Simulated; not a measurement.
# Cs on Ni(111): change of the work function, part 2 of 5

How does one ordered layer of Cs (fcc site) change the work function of Ni(111), and what dipole does each adsorbate carry?

Plane-wave DFT, PBE, built-in PAW.

So far, work function, upper face (eV): step 2 (the clean slab) 5.07.

### Step 3. The covered slab

System of this step: Cs/Ni(111). The cell holds 17 atoms: 16 Ni and 1 Cs. Cell: a = 4.978 Å, b = 4.978 Å, c = 27.651 Å, α = 90.0°, β = 90.0°, γ = 60.0°. Vacuum lies along c.

The clean slab as it ended is repeated in the plane and the adsorbate is set on one face; the cell's size fixes the coverage, and the k-mesh shrinks with it to keep the sampling density about even. Adsorbate and upper layers relax, since the dipole depends on the height.

input.yaml

```yaml
crystal:
  lattice:
    - [4.9780317395, 0.0, 0.0]
    - [2.4890158698, 4.3111019473, 0.0]
    - [0.0, 0.0, 27.6511801208]
  atoms:
    - { symbol: Ni, position: [0.0, 0.0, 0.3254833957], spin: 0.7 }
    - { symbol: Ni, position: [0.1666666667, 0.1666666667, 0.3989801845], spin: 0.71 }
    - { symbol: Ni, position: [0.3333333333, 0.3333333333, 0.4722400205], spin: 0.71 }
    - { symbol: Ni, position: [0.0, 0.0, 0.544799134], spin: 0.7 }
    - { symbol: Ni, position: [0.0, 0.5, 0.3254833957], spin: 0.7 }
    - { symbol: Ni, position: [0.1666666667, 0.6666666667, 0.3989801845], spin: 0.71 }
    - { symbol: Ni, position: [0.3333333333, 0.8333333333, 0.4722400205], spin: 0.71 }
    - { symbol: Ni, position: [0.0, 0.5, 0.544799134], spin: 0.7 }
    - { symbol: Ni, position: [0.5, 0.0, 0.3254833957], spin: 0.7 }
    - { symbol: Ni, position: [0.6666666667, 0.1666666667, 0.3989801845], spin: 0.71 }
    - { symbol: Ni, position: [0.8333333333, 0.3333333333, 0.4722400205], spin: 0.71 }
    - { symbol: Ni, position: [0.5, 0.0, 0.544799134], spin: 0.7 }
    - { symbol: Ni, position: [0.5, 0.5, 0.3254833957], spin: 0.7 }
    - { symbol: Ni, position: [0.6666666667, 0.6666666667, 0.3989801845], spin: 0.71 }
    - { symbol: Ni, position: [0.8333333333, 0.8333333333, 0.4722400205], spin: 0.71 }
    - { symbol: Ni, position: [0.5, 0.5, 0.544799134], spin: 0.7 }
    - { symbol: Cs, position: [0.1666666667, 0.1666666667, 0.6745166043] }
magnetization:
  spin_polarized: true
kpoints:
  mp_grid: { grid: [7, 7, 1] }
hamiltonian:
  xc: pbe
scf:
  occupations: { method: fermi_dirac, width: 0.1 }
  convergence: { dr2_threshold: 1.0e-08 }
efield:
  axis: 3
  dipole_correction: true
  ramp_position: 0.97
  ramp_width: 0.06
relax:
  f_tol: 0.02
  max_steps: 60
  constraints: [{ sites: [0, 1, 4, 5, 8, 9, 12, 13] }]
output:
  bader: true
  dos: { projected: true, e_range: [-8, 4] }
  write_potential: true
  write_density: true
  volumetric_format: npy
  elf: true
```

The run is started by

```sh
$ dft run input.yaml --threads 4 --pin off --max-ram 12288MiB --backend cpu --events-out ev --progress --plain --runs-dir out
```

Numbers of over 12 decimals in the logs are rounded to 6 here.

Log:

```text
[...]
Crystal: 17 atoms, lattice volume = 593.417 Å³
Basis set: ecut = 420 eV, 11595 PW (Γ), exchange–correlation on 72×72×384 points (8 copies of the dense FFT grid, shifted against one another)
Bands: 185, of which v1, the nominal top of the filled ones, is band 149 counted from 1 (148 counted from 0)
Symmetry: 6 space group operations
k-points: 8 of 49 (time reversal used)
[...]
Starting moments: Σ|m| = 11.28 μB on 16 of 17 sites
[...]
SCF iter   1: F=—  HF=-99088.829322 eV  |F-HF|=—  |Δ(HF+E_count)|=         —  Δρ=2.36e-2 (↑1.05e-2 ↓2.36e-2)  dr2=2.35e1  dr2_m=8.38e-1  M=11.682 μB ∫|m|=12.309 μB  β_m=1.00  ethr=3.10e-3  p=0.000 e·Å  D=1.76e-6 V/Å  ΔV_dip=-0.00 eV  dr2_dipole=3.79e0  V_vac-E_F(+/−)=7.14/7.14 eV  ⟨swp⟩=9.5  Hψ=14610  notcnv=0  defer=204
[...]
SCF iter  23: F=-99102.495684 eV  HF=-99102.495684 eV  |F-HF|=6.40e-10  |Δ(HF+E_count)|=   3.20e-8  Δρ=4.80e-7 (↑2.82e-7 ↓4.80e-7)  dr2=3.43e-9  dr2_m=2.85e-10  M=10.373 μB ∫|m|=11.984 μB  ethr=1.00e-12  p=0.337 e·Å  D=1.03e-1 V/Å  ΔV_dip=-2.84 eV  dr2_dipole=9.92e-10  V_vac-E_F(+/−)=2.24/5.08 eV  ⟨swp⟩=14.3  Hψ=23269  notcnv=0
SCF 1 converged in 23 iterations: F = -99102.495684 eV  dr2 = 3.43e-9
[...]
relax step   1: F+E_penalty+E_count = -99102.49568379 eV  Δ(F+E_penalty+E_count) = +0.000e0 eV  max|allowed force component| = 5.425e-1 eV/Å  Δτ_max = 0.0000 Å  (23 SCF iters, accepted)
[...]
SCF iter  15: F=-99102.546609 eV  HF=-99102.546609 eV  |F-HF|=8.72e-9  |Δ(HF+E_count)|=  5.24e-10  Δρ=4.18e-7 (↑1.31e-7 ↓4.18e-7)  dr2=7.05e-9  dr2_m=2.19e-10  M=10.345 μB ∫|m|=11.957 μB  ethr=1.80e-12  p=0.341 e·Å  D=1.04e-1 V/Å  ΔV_dip=-2.88 eV  dr2_dipole=1.76e-9  V_vac-E_F(+/−)=2.20/5.08 eV  ⟨swp⟩=10.6  Hψ=20472  notcnv=0
SCF 2 converged in 15 iterations: F = -99102.546609 eV  dr2 = 7.05e-9
[...]
relax step   2: F+E_penalty+E_count = -99102.54660850 eV  Δ(F+E_penalty+E_count) = -5.092e-2 eV  max|allowed force component| = 5.206e-1 eV/Å  Δτ_max = 0.0917 Å  (15 SCF iters, accepted)
SCF iter   1: F=—  HF=-99102.661218 eV  |F-HF|=—  |Δ(HF+E_count)|=         —  Δρ=2.58e-3 (↑1.25e-3 ↓2.58e-3)  dr2=1.67e-1  dr2_m=1.37e-2  M=10.243 μB ∫|m|=11.868 μB  β_m=1.00  ethr=1.10e-4  p=0.341 e·Å  D=1.04e-1 V/Å  ΔV_dip=-2.88 eV  dr2_dipole=1.07e-2  V_vac-E_F(+/−)=2.22/5.09 eV  ⟨swp⟩=6.8  Hψ=8441  notcnv=0  defer=213
[...]
SCF iter  15: F=-99102.650521 eV  HF=-99102.650521 eV  |F-HF|=1.16e-8  |Δ(HF+E_count)|=   1.95e-8  Δρ=6.73e-7 (↑4.00e-7 ↓6.73e-7)  dr2=9.51e-9  dr2_m=2.23e-10  M=10.259 μB ∫|m|=11.881 μB  ethr=1.77e-12  p=0.356 e·Å  D=1.09e-1 V/Å  ΔV_dip=-3.00 eV  dr2_dipole=4.96e-9  V_vac-E_F(+/−)=2.08/5.08 eV  ⟨swp⟩=10.8  Hψ=20606  notcnv=0
SCF 3 converged in 15 iterations: F = -99102.650521 eV  dr2 = 9.51e-9
[...]
relax step   3: F+E_penalty+E_count = -99102.65052135 eV  Δ(F+E_penalty+E_count) = -1.039e-1 eV  max|allowed force component| = 4.060e-1 eV/Å  Δτ_max = 0.1980 Å  (15 SCF iters, accepted)
[...]
relax step   4: F+E_penalty+E_count = -99102.71323678 eV  Δ(F+E_penalty+E_count) = -6.272e-2 eV  max|allowed force component| = 1.946e-1 eV/Å  Δτ_max = 0.1998 Å  (14 SCF iters, accepted)
[...]
relax step   5: F+E_penalty+E_count = -99102.72593545 eV  Δ(F+E_penalty+E_count) = -1.270e-2 eV  max|allowed force component| = 8.121e-2 eV/Å  Δτ_max = 0.0938 Å  (14 SCF iters, accepted)
SCF iter   1: F=—  HF=-99102.727838 eV  |F-HF|=—  |Δ(HF+E_count)|=         —  Δρ=3.08e-4 (↑2.74e-4 ↓3.08e-4)  dr2=2.27e-3  dr2_m=2.70e-4  M=10.068 μB ∫|m|=11.697 μB  β_m=1.00  ethr=1.36e-5  p=0.382 e·Å  D=1.17e-1 V/Å  ΔV_dip=-3.22 eV  dr2_dipole=4.09e-5  V_vac-E_F(+/−)=1.85/5.08 eV  ⟨swp⟩=3.9  Hψ=6254  notcnv=0  defer=147
[...]
SCF iter  14: F=-99102.727818 eV  HF=-99102.727818 eV  |F-HF|=1.79e-9  |Δ(HF+E_count)|=  2.47e-10  Δρ=2.08e-7 (↑1.45e-7 ↓2.08e-7)  dr2=6.83e-10  dr2_m=4.99e-11  M=10.060 μB ∫|m|=11.688 μB  ethr=2.03e-12  p=0.387 e·Å  D=1.18e-1 V/Å  ΔV_dip=-3.27 eV  dr2_dipole=2.88e-11  V_vac-E_F(+/−)=1.81/5.08 eV  ⟨swp⟩=10.5  Hψ=19132  notcnv=0
SCF 6 converged in 14 iterations: F = -99102.727818 eV  dr2 = 6.83e-10
relax step   6: F+E_penalty+E_count = -99102.72781842 eV  Δ(F+E_penalty+E_count) = -1.883e-3 eV  max|allowed force component| = 7.460e-3 eV/Å  Δτ_max = 0.0483 Å  (14 SCF iters, accepted)
NSCF: frozen V_eff on 8 k-points
[...]
SCF converged after 14 iterations
Magnetization: 10.0597 μB (153.5298 up, 143.4702 down)
Absolute magnetization: 11.6995 μB (∫|ρ↑−ρ↓|, with the PAW one-centre terms)
[...]
Per-site moments (μB) at R_I (Å): [(0.702431, 1.026719), (0.708905, 1.026719), (0.687066, 1.016889), (0.583018, 1.016889), (0.702431, 1.026719), (0.707568, 1.019890), (0.687066, 1.016889), (0.583018, 1.016889), (0.702431, 1.026719), (0.707568, 1.019890), (0.687066, 1.016889), (0.583018, 1.016889), (0.698353, 1.026719), (0.707568, 1.019890), (0.691479, 1.019890), (0.617037, 1.026941), (-0.00926595, 1.357535)]
Free energy (F): -99102.727818 eV
[...]
Internal energy: -99101.780506 eV  (E = F + TS)
E sigma→0 (E₀):  -99102.254162 eV
Entropy (-TS):   -0.947312 eV (-55.724 meV/atom)
Fermi energy:    3.872861 eV
Dipole field:    D = 0.118165 V/Å  (p = 0.387513 e·Å, saw-weighted, corrected)
Work function:   Φ+ = 1.8083 eV   Φ− = 5.0758 eV
[...]
--- Forces (eV/Å), atoms counted from 1 ---
  atom   1  Ni     0.00106471     0.00061471     0.14230137
  atom   2  Ni    -0.00000000    -0.00000000    -0.10456977
  atom   3  Ni     0.00074884     0.00043234    -0.00378190
  atom   4  Ni    -0.00331797    -0.00191563     0.00206567
  atom   5  Ni    -0.00000000    -0.00122942     0.14230137
  atom   6  Ni     0.01756115    -0.01013893    -0.15524164
  atom   7  Ni    -0.00000000    -0.00086468    -0.00378190
  atom   8  Ni     0.00000000     0.00383126     0.00206567
  atom   9  Ni    -0.00106471     0.00061471     0.14230137
  atom  10  Ni     0.00000000     0.02027786    -0.15524164
  atom  11  Ni    -0.00074884     0.00043234    -0.00378190
  atom  12  Ni     0.00331797    -0.00191563     0.00206567
  atom  13  Ni     0.00000000    -0.00000000     0.14905158
  atom  14  Ni    -0.01756115    -0.01013893    -0.15524164
  atom  15  Ni    -0.00000000     0.00000000    -0.00194041
  atom  16  Ni    -0.00000000     0.00000000    -0.00606323
  atom  17  Cs     0.00000000    -0.00000000     0.00745997
  max |Σ_I F_I| component: 3.14e-5 eV/Å
--- Band table (eV; the first three rows and the last of 16) ---
  k-point 0 ↑: bands = [... 145 lower, 3.3320, 3.4599, 3.4608, 3.4608, 3.5215, 3.5215, 3.5264, 3.6470, ... 32 higher]
  k-point 1 ↑: bands = [... 145 lower, 3.3294, 3.3300, 3.3791, 3.3894, 3.3959, 3.4411, 3.4432, 3.6402, ... 32 higher]
  k-point 2 ↑: bands = [... 145 lower, 3.1983, 3.2383, 3.2586, 3.2595, 3.2789, 3.3150, 3.3452, 3.3513, ... 32 higher]
  k-point 7 ↓: bands = [... 145 lower, 3.9371, 3.9429, 3.9476, 3.9570, 3.9984, 4.0112, 4.0144, 4.0381, ... 32 higher]
--- Relaxed structure (6 steps of the walk, 6 accepted, 0 SCFs on fresh bases) ---
  F+E_penalty+E_count = -99102.72781842 eV   max|allowed force component| = 7.460e-3 eV/Å
  atoms:
    - { symbol: Ni, position: [-1.7959490104491825e-17, -1.7959490104491818e-17, 0.3254833957] }
    - { symbol: Ni, position: [0.166667, 0.166667, 0.3989801845] }
    - { symbol: Ni, position: [0.333686, 0.333686, 0.472500] }
    - { symbol: Ni, position: [-0.00110158, -0.00110158, 0.544776] }
    - { symbol: Ni, position: [0.0, 0.500000, 0.3254833957] }
    - { symbol: Ni, position: [0.166667, 0.666667, 0.3989801845] }
    - { symbol: Ni, position: [0.333686, 0.832628, 0.472500] }
    - { symbol: Ni, position: [-0.00110158, 0.502203, 0.544776] }
    - { symbol: Ni, position: [0.500000, -1.7959490104087922e-17, 0.3254833957] }
    - { symbol: Ni, position: [0.666667, 0.166667, 0.3989801845] }
    - { symbol: Ni, position: [0.832628, 0.333686, 0.472500] }
    - { symbol: Ni, position: [0.502203, -0.00110158, 0.544776] }
    - { symbol: Ni, position: [0.5, 0.500000, 0.3254833957] }
    - { symbol: Ni, position: [0.666667, 0.666667, 0.3989801845] }
    - { symbol: Ni, position: [0.833333, 0.833333, 0.471742] }
    - { symbol: Ni, position: [0.5, 0.500000, 0.546614] }
    - { symbol: Cs, position: [0.166667, 0.166667, 0.651680] }
--- Bader charges: 17 sites ---
  site symbol  charge [e]  shift [e]    m [muB]
     0     Ni     -0.0263     0.0001     0.6582
     1     Ni      0.0283     0.0001     0.6693
     2     Ni      0.0218     0.0001     0.6490
     3     Ni     -0.1475     0.0001     0.5361
     4     Ni     -0.0263     0.0001     0.6582
     5     Ni      0.0260     0.0001     0.6676
     6     Ni      0.0218     0.0001     0.6490
     7     Ni     -0.1475     0.0001     0.5361
     8     Ni     -0.0263     0.0001     0.6582
     9     Ni      0.0260     0.0001     0.6676
    10     Ni      0.0218     0.0001     0.6490
    11     Ni     -0.1475     0.0001     0.5361
    12     Ni     -0.0270     0.0001     0.6541
    13     Ni      0.0260     0.0001     0.6676
    14     Ni      0.0211     0.0001     0.6542
    15     Ni     -0.1484     0.0000     0.5684
    16     Cs      0.5045     0.0000    -0.0189
  estimated error of the sums over rays = 2.6e-4 e
```

Elapsed: 12 min, on 4 threads of Arm Neoverse V1, shared host; peak memory 3.4 GiB; 47 min of CPU time.

The steps of the relaxation:

| step | energy less that of the first step (eV) | largest force component (eV/Å) |
| --- | --- | --- |
| 1 | 0.0000 | 0.5425 |
| 2 | -0.0509 | 0.5206 |
| 3 | -0.1548 | 0.4060 |
| 4 | -0.2176 | 0.1946 |
| 5 | -0.2303 | 0.0812 |
| 6 | -0.2321 | 0.0075 |

Forces are held to the 6 operations that the run works with; a distortion that breaks them can't arise in this run.

The atoms that moved most (Å):

| atom | dx | dy | dz | length |
| --- | --- | --- | --- | --- |
| Cs17 | 0.000 | 0.000 | -0.631 | 0.631 |
| Ni16 | 0.000 | 0.000 | 0.050 | 0.050 |
| Ni15 | 0.000 | 0.000 | -0.014 | 0.014 |
| Ni12 | 0.008 | -0.005 | -0.001 | 0.010 |
| Ni4 | -0.008 | -0.005 | -0.001 | 0.010 |
| Ni8 | 0.000 | 0.009 | -0.001 | 0.010 |
| Ni7 | 0.000 | -0.003 | 0.007 | 0.008 |
| Ni11 | -0.003 | 0.002 | 0.007 | 0.008 |

This step gave:

| Property | Result |
| --- | --- |
| energy at zero smearing | -99102.2542 eV |
| total moment | 10.06 μB |
| work function, upper face | 1.808 eV |
| work function, lower face | 5.076 eV |
| dipole along the normal | 0.3875 e·Å |
| step between the vacuum levels | -3.268 eV |

Running mean over 2.032 Å of the planar mean; the ramp of the sawtooth is left out. Table of electron's electrostatic potential energy less the Fermi level by z:

| z (Å) | electron's electrostatic potential energy less the Fermi level (eV) |
| --- | --- |
| 4 | 5.08 |
| 5 | 5.07 |
| 6 | 5.02 |
| 7 | 4.39 |
| 8 | -3.19 |
| 9 | -10.0 |
| 10 | -10.3 |
| 11 | -10.4 |
| 12 | -10.4 |
| 13 | -10.4 |
| 14 | -10.5 |
| 15 | -10.1 |
| 16 | -4.95 |
| 17 | -0.428 |
| 18 | -3.26 |
| 19 | -1.77 |
| 20 | 0.830 |
| 21 | 1.54 |
| 22 | 1.73 |
| 23 | 1.79 |
| 24 | 1.80 |

The density of states has structure finer than the step of the table below, so its rows give means over 0.5 eV, whole bins alone (the curve runs from -8 to 1.98 eV). Peaks (eV: height): total -2.05: 70.9, -1.59: 74.8, -1.38: 58.7, -1.23: 79.1, -0.96: 75.9, -0.78: 57.9, -0.57: 67.6; up -2.23: 43.5, -2.05: 44.3, -1.59: 37.1, -1.23: 39.4, -0.78: 39.7, -0.66: 42.2, -0.57: 42.8; down -1.59: 37.7, -1.38: 44.5, -1.23: 39.7, -0.96: 52.0, -0.60: 34.6, -0.45: 33.6, 0.18: 44.6.

Table of density of states by energy, zero at the Fermi level; means over each step; values in states/eV a cell:

| energy (eV) | total | up | down |
| --- | --- | --- | --- |
| -7.5 | 0.950 | 0.473 | 0.476 |
| -7.0 | 1.97 | 0.982 | 0.992 |
| -6.5 | 2.18 | 1.12 | 1.06 |
| -6.0 | 1.57 | 0.827 | 0.744 |
| -5.5 | 3.98 | 2.16 | 1.82 |
| -5.0 | 4.40 | 2.96 | 1.44 |
| -4.5 | 9.62 | 6.05 | 3.57 |
| -4.0 | 19.3 | 12.5 | 6.80 |
| -3.5 | 23.7 | 13.1 | 10.6 |
| -3.0 | 24.0 | 12.6 | 11.4 |
| -2.5 | 34.1 | 21.0 | 13.1 |
| -2.0 | 42.5 | 25.1 | 17.4 |
| -1.5 | 47.4 | 19.1 | 28.4 |
| -1.0 | 46.3 | 28.4 | 17.9 |
| -0.5 | 42.3 | 20.0 | 22.3 |
| 0.0 | 29.2 | 2.81 | 26.4 |
| 0.5 | 11.1 | 3.94 | 7.20 |
| 1.0 | 7.95 | 2.87 | 5.08 |
| 1.5 | 8.16 | 4.44 | 3.73 |

Projected DOS per atom over height of the atomic layer and energy from the Fermi level. Layers: Ni4 Ni4 Ni4 Ni4 Cs from below.

Ten even steps from '_' (0.01 states/eV) to '@' (3.51 states/eV), each cell a mean:
```
__________
________..
..____..::
::::::::..
++====++..
%%**##%%__
@@##**%%__
@@####%%__
%%****@@__
********__
==++++==__
--====--__
::====::__
..----..__
..::::..__
__________
__________
__________
__________
__________
__________
__________
```
Columns: height of the atomic layer (Å) from 9 to 18.0 (not evenly spaced); rows upwards: energy from the Fermi level (eV) from -7.96 to 1.95.

Projected DOS per atom, spin up over height of the atomic layer and energy from the Fermi level. Layers: Ni4 Ni4 Ni4 Ni4 Cs from below.

Ten even steps from '0' (0.00 states/eV) to '9' (2.08 states/eV), each cell a mean:
```
00000
00001
00002
00011
00001
55670
97690
75560
84480
87780
45540
33430
24420
23310
12210
00000
00000
00000
00000
00000
00000
00000
```
Columns: height of the atomic layer (Å) from 9 to 18.0 (not evenly spaced); rows upwards: energy from the Fermi level (eV) from -7.96 to 1.95.

Projected DOS per atom, spin down over height of the atomic layer and energy from the Fermi level. Layers: Ni4 Ni4 Ni4 Ni4 Cs from below.

Ten even steps from '0' (0.00 states/eV) to '9' (2.00 states/eV), each cell a mean:
```
00000
00001
10012
33321
87780
85680
54450
96780
66580
34430
33330
24420
12210
12210
01100
00000
00000
00000
00000
00000
00000
00000
```
Columns: height of the atomic layer (Å) from 9 to 18.0 (not evenly spaced); rows upwards: energy from the Fermi level (eV) from -7.96 to 1.95.

Site moment by atom:

| atom | site moment (μB) |
| --- | --- |
| Ni1 | 0.702 |
| Ni2 | 0.709 |
| Ni3 | 0.687 |
| Ni4 | 0.583 |
| Ni5 | 0.702 |
| Ni6 | 0.708 |
| Ni7 | 0.687 |
| Ni8 | 0.583 |
| Ni9 | 0.702 |
| Ni10 | 0.708 |
| Ni11 | 0.687 |
| Ni12 | 0.583 |
| Ni13 | 0.698 |
| Ni14 | 0.708 |
| Ni15 | 0.691 |
| Ni16 | 0.617 |
| Cs17 | -0.009 |

Spin density in the ca plane at fractional y = 0.167, with atoms of Ni and Cs within 0.2 Å of it.

Ten even steps from '0' (0.0 e/Å³) to '9' (1.9 e/Å³), each cell a mean:
```
00000000000000000000000000000000000000000000
00000000000000000000000000000000000000000000
00000001000000000000000000000000000000000000
00000067100000000000000000000000000000000000
00000168200000000000000000000000000000000000
00000011000000000000000000000000000000000000
00000000000000000000000000000000000000000000
00000000000000000000000000000000000000000000
00000000000000000000000000000000000000000000
00000023000000000000000000000000000000000000
00000189200000000000000000000000000000000000
00000034100000000000000000000000000000000000
00000000000000000000000000000000000000000000
```
Columns run along c (16.0 Å, from fractional 0.31 to 0.89 of the cell), rows up along a (5.0 Å). Atoms in or near the plane, at fractional coordinates: Ni at (0.40, 0.17), Ni at (0.40, 0.67), Cs at (0.65, 0.17).

ELF in the ca plane at fractional y = 0.167, with atoms of Ni and Cs within 0.2 Å of it. It is the smooth field of the valence electrons, not physical close to the nuclei.

Values, 7 rows by 16 columns, each cell a mean:
```
0.21 0.21 0.21 0.22 0.21 0.20 0.20 0.19 0.19 0.66 0.51 0.09 0.07 0.08 0.04 0.01
0.22 0.22 0.33 0.23 0.22 0.22 0.21 0.27 0.14 0.08 0.06 0.04 0.10 0.09 0.04 0.01
0.28 0.24 0.46 0.24 0.26 0.24 0.25 0.31 0.17 0.03 0.02 0.05 0.12 0.09 0.04 0.01
0.20 0.21 0.22 0.22 0.20 0.20 0.20 0.21 0.13 0.39 0.29 0.05 0.08 0.09 0.04 0.01
0.20 0.21 0.22 0.22 0.20 0.21 0.19 0.19 0.40 0.83 0.76 0.19 0.06 0.08 0.04 0.01
0.29 0.24 0.48 0.24 0.27 0.24 0.27 0.26 0.60 0.25 0.78 0.32 0.05 0.08 0.04 0.01
0.21 0.22 0.30 0.22 0.21 0.22 0.20 0.21 0.52 0.65 0.81 0.26 0.05 0.08 0.04 0.01
```
Columns run along c (16.0 Å, from fractional 0.31 to 0.89 of the cell), rows up along a (5.0 Å). Atoms in or near the plane, at fractional coordinates: Ni at (0.40, 0.17), Ni at (0.40, 0.67), Cs at (0.65, 0.17).

ELF of down spins in the ca plane at fractional y = 0.167, with atoms of Ni and Cs within 0.2 Å of it. It is the smooth field of the valence electrons, not physical close to the nuclei.

Values, 7 rows by 16 columns, each cell a mean:
```
0.20 0.23 0.23 0.24 0.20 0.22 0.20 0.20 0.19 0.66 0.51 0.09 0.06 0.08 0.03 0.01
0.24 0.24 0.34 0.24 0.23 0.24 0.22 0.29 0.16 0.08 0.06 0.04 0.09 0.08 0.03 0.01
0.31 0.25 0.47 0.25 0.29 0.25 0.28 0.35 0.20 0.03 0.02 0.04 0.10 0.08 0.03 0.01
0.20 0.23 0.22 0.24 0.19 0.22 0.19 0.22 0.13 0.39 0.29 0.05 0.07 0.08 0.03 0.01
0.19 0.23 0.23 0.24 0.20 0.22 0.19 0.20 0.40 0.83 0.76 0.19 0.05 0.07 0.03 0.01
0.32 0.26 0.49 0.25 0.30 0.25 0.29 0.29 0.59 0.25 0.78 0.32 0.05 0.07 0.04 0.01
0.22 0.23 0.30 0.24 0.22 0.23 0.21 0.23 0.51 0.65 0.81 0.26 0.05 0.07 0.04 0.01
```
Columns run along c (16.0 Å, from fractional 0.31 to 0.89 of the cell), rows up along a (5.0 Å). Atoms in or near the plane, at fractional coordinates: Ni at (0.40, 0.17), Ni at (0.40, 0.67), Cs at (0.65, 0.17).

The relaxation took 6 steps and lowered the energy by 0.23 eV; the largest force on the free atoms ends at 0.0075 eV/Å.

By hand: a sheet of dipoles makes a step −p/(ε₀A) in the electron's potential. With e/ε₀ = 180.95 V·Å, p = 0.3875 e·Å and A = 21.46 Å², that is −180.95 × (0.3875) / 21.46 = -3.267 eV, and the two vacuum levels of the run differ by -3.268 eV.

The covered face has 1.81 eV, -3.27 eV against the clean one; the bare back face has moved by -0.01 eV, a measure of how thin the slab is.

### Step 4. Work function against coverage

This step: plane-wave DFT, PBE, built-in PAW; work function against coverage.

The runs are now put side by side.

This step gave:

- work function of the clean face: 5.074 eV
- largest change of the work function: -3.265 eV

The work function of the covered face by coverage:

| coverage (adsorbates/nm²) | work function of the covered face (eV) |
| --- | --- |
| 0.00 | 5.07 |
| 4.66 | 1.81 |

The dipole per adsorbate comes from the change of the cell's dipole. Coverage, by row:

| coverage (1/nm²) | coverage (ML) | work function (eV) | change (eV) | dipole per adsorbate, positive end outwards (debye) | mean height of the added atoms over the highest substrate atom (Å) |
| --- | --- | --- | --- | --- | --- |
| 4.66 | 0.25 | 1.808 | -3.265 | 1.855 | 2.905 |

(Continued in part 3 of 5.)

[Logs are printed without paths, hosts, clocks, repeated set-up lines and the standing remarks that a program may print on its own settings, such as how far it seeks lower states.]

[Hosts, paths, dates, database ids (printed as entryN), source tags and the programs' standing remarks are cut or masked in the printed files.]

[Maps of the electrostatic potential energy from the program leave out the sawtooth potential of an applied field or a dipole correction, so their vacuum need not be flat; planar profiles and work functions include it.]

[The density of states shown here was stored with 400 of the rows of the run's finer table, so its peaks can read low, often by over a quarter, or be missed, and its means over a window can be off by a tenth or more.]
